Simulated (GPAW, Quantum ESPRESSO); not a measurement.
A Quantum ESPRESSO input for a self-consistent single point of CdPbF6 (P1, 8 atoms in the cell) (DFT, PBEsol, plane waves, SSSP 1.1.2 efficiency (PBE) pseudopotentials):

```fortran
&control
    calculation = 'scf',
    prefix = 'pwscf',
    outdir = './tmp',
    pseudo_dir = './',
    tprnfor = .true.,
    tstress = .true.,
/
&system
    ibrav = 0,
    nat = 8,
    ntyp = 3,
    ecutwfc = 55,
    ecutrho = 440,
    occupations = 'smearing',
    smearing = 'fermi-dirac',
    degauss = 0.000734986,
    input_dft = 'pbesol',
/
&electrons
    conv_thr = 1.0d-10,
/
ATOMIC_SPECIES
Cd   112.4140  Cd.pbe-dn-rrkjus_psl.0.3.1.UPF
Pb   207.2000  Pb.pbe-dn-kjpaw_psl.0.2.2.UPF
F     18.9984  f_pbe_v1.4.uspp.F.UPF
ATOMIC_POSITIONS angstrom
Cd    0.020046429    0.027009626    7.698684473
Pb    0.008201533   -0.007962146    0.006461488
F    -0.982423077   -1.495912558    8.993144496
F     0.958312897    1.483897595    6.312444733
F     1.779296388   -0.082312651    9.003664862
F    -1.793158617    0.047296611    6.345452510
F    -0.829126856    1.603273301    8.968740108
F     0.838853948   -1.575285199    6.346745830
K_POINTS automatic
3 3 3  0 0 0
CELL_PARAMETERS angstrom
   2.643950000     1.526485000     5.111937000
  -2.643950000     1.526485000     5.111937000
   0.000000000    -3.052970000     5.111937000
```

Task: Write the same calculation as an input for GPAW.

Result: This is the input that was run; spellings and numerical settings could be chosen otherwise.

```python
from ase import Atoms
from ase.units import GPa
from gpaw import GPAW, PW, FermiDirac

atoms = Atoms(['Cd', 'Pb', 'F', 'F', 'F', 'F', 'F', 'F'],
              cell=[[2.643950, 1.526485, 5.111937],
                    [-2.643950, 1.526485, 5.111937],
                    [0.000000, -3.052970, 5.111937]],
              scaled_positions=[[0.508747, 0.501165, 0.496109],
                                [0.001103, -0.001999, 0.002160],
                                [0.237299, 0.608873, 0.913072],
                                [0.754859, 0.392404, 0.087581],
                                [0.914598, 0.241629, 0.605075],
                                [0.079825, 0.758037, 0.403439],
                                [0.603077, 0.916671, 0.234722],
                                [0.400493, 0.083220, 0.757841]],
              pbc=True)

calc = GPAW(mode=PW(900),
            xc='PBEsol',
            kpts=(3, 3, 3),
            occupations=FermiDirac(0.01),
            nbands=-4,
            convergence={'bands': -2},
            symmetry={'symmorphic': False, 'tolerance': 0.0005},
            maxiter=120)

atoms.calc = calc

energy = atoms.get_potential_energy()
print('Energy (eV):', round(energy, 6))
forces = atoms.get_forces()
print('Forces (eV/Ang):')
print(forces.round(5))
stress = atoms.get_stress()
print('Stress (GPa, Voigt):', (stress / GPa).round(4))
```

Basis settings and potentials, where a program has them, do not carry over. This input uses DFT PBEsol, plane waves, GPAW PAW datasets PBEsol (made by gpaw-setup).

The starting cell comes from a database of computed structures (which also holds hypothetical and non-ambient phases and stackings), without a prior relaxation at this level. Its atoms were displaced at random from the sites of space group no. 148.
